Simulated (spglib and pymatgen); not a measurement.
**SrLiAl$_{3}$N$_{4}$ in P-1**

Space group P-1 (No. 2); a = 5.8849 Å, b = 7.5308 Å, c = 9.9985 Å, α = 83.58°, β = 76.82°, γ = 79.55°

```json
[
 {"atom": "Li", "site": "2i", "symmetry": "1", "x": "0.4674", "y": "0.3255", "z": "0.1125"},
 {"atom": "Li", "site": "2i", "symmetry": "1", "x": "0.2094", "y": "0.1799", "z": "0.6441"},
 {"atom": "Sr", "site": "2i", "symmetry": "1", "x": "0.0025", "y": "0.1347", "z": "0.1263"},
 {"atom": "Sr", "site": "2i", "symmetry": "1", "x": "0.0238", "y": "0.3835", "z": "0.3717"},
 {"atom": "Al", "site": "2i", "symmetry": "1", "x": "0.4480", "y": "0.0457", "z": "0.8766"},
 {"atom": "Al", "site": "2i", "symmetry": "1", "x": "0.8244", "y": "0.0590", "z": "0.6023"},
 {"atom": "Al", "site": "2i", "symmetry": "1", "x": "0.1681", "y": "0.7085", "z": "0.1479"},
 {"atom": "Al", "site": "2i", "symmetry": "1", "x": "0.8211", "y": "0.5572", "z": "0.1000"},
 {"atom": "Al", "site": "2i", "symmetry": "1", "x": "0.4691", "y": "0.5618", "z": "0.3754"},
 {"atom": "Al", "site": "2i", "symmetry": "1", "x": "0.5642", "y": "0.2037", "z": "0.3670"},
 {"atom": "N", "site": "2i", "symmetry": "1", "x": "0.3488", "y": "0.8681", "z": "0.0290"},
 {"atom": "N", "site": "2i", "symmetry": "1", "x": "0.3737", "y": "0.3551", "z": "0.5039"},
 {"atom": "N", "site": "2i", "symmetry": "1", "x": "0.3863", "y": "0.0837", "z": "0.2798"},
 {"atom": "N", "site": "2i", "symmetry": "1", "x": "0.8492", "y": "0.0692", "z": "0.4077"},
 {"atom": "N", "site": "2i", "symmetry": "1", "x": "0.1692", "y": "0.2047", "z": "0.8560"},
 {"atom": "N", "site": "2i", "symmetry": "1", "x": "0.1620", "y": "0.4774", "z": "0.0884"},
 {"atom": "N", "site": "2i", "symmetry": "1", "x": "0.1980", "y": "0.7094", "z": "0.3327"},
 {"atom": "N", "site": "2i", "symmetry": "1", "x": "0.6592", "y": "0.4097", "z": "0.2389"}
]
```

Task: Do the factor-group analysis of the Γ-point phonons.

Result: Point group -1, 36 atoms in the primitive cell, 108 modes. Γ = 54Ag + 54Au. Acoustic: 3Au. IR active: 51Au. Raman active: 54Ag. Silent: none. (Labels as in phonopy's character tables, standard setting.)

Structure: Materials Project mp-1020627, relaxed with DFT. By spglib and pymatgen, symprec 0.01 Å.
